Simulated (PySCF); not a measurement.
Mean polarisability (bohr³) of eight silicon and germanium compounds: PBE beside ωB97X, computed with PySCF for isolated molecules in the bases named; differences from unrounded values. The eight are the first of their class met in an unordered collection, after screening for sound electronic states; none was chosen by its value. Each molecule has one DFT geometry for both levels.

```tsv
molecule	basis	ωB97X
C3H8GeSi, SMILES [SiH3][GeH2][CH2]C#C	def2-TZVP	93.0
C₂H₁₀GeSi, SMILES C[SiH](C)[GeH3]	def2-TZVP	85.5
CH7ClFNSi2, SMILES [SiH3]N[Si@](Cl)(F)C	def2-TZVP	77.4
F3GeHO, SMILES [OH][Ge]([F])([F])[F]	def2-TZVP	27.6
C3H7FOSi, SMILES C(=O)[C@@H]([SiH2]C)F	def2-TZVP	65.7
CH8O3Si2, SMILES CO[Si@@H](O)[SiH2]O	def2-TZVP	73.7
dichloro(silyl)silane (Cl2H4Si2), SMILES [SiH3][SiH](Cl)Cl	def2-TZVP	76.5
difluoromethyl(methyl)silane (C₂H₆F₂Si), SMILES FC([SiH2]C)F	def2-TZVP	51.8
```

Estimate the PBE values and say how PBE differs from ωB97X over the set. (The exact figures need the calculation; the answer reports its results.)


```tsv
molecule	PBE	difference
C3H8GeSi, SMILES [SiH3][GeH2][CH2]C#C	97.5	4.5
C₂H₁₀GeSi, SMILES C[SiH](C)[GeH3]	89.5	4.0
CH7ClFNSi2, SMILES [SiH3]N[Si@](Cl)(F)C	81.9	4.5
F3GeHO, SMILES [OH][Ge]([F])([F])[F]	29.5	1.9
C3H7FOSi, SMILES C(=O)[C@@H]([SiH2]C)F	69.9	4.2
CH8O3Si2, SMILES CO[Si@@H](O)[SiH2]O	78.7	5.0
dichloro(silyl)silane (Cl2H4Si2), SMILES [SiH3][SiH](Cl)Cl	80.8	4.3
difluoromethyl(methyl)silane (C₂H₆F₂Si), SMILES FC([SiH2]C)F	54.6	2.8
```
PBE lies below ωB97X in 0 and above it in 8 of the eight; the mean signed difference is 3.9 and the largest 5.0 bohr³.
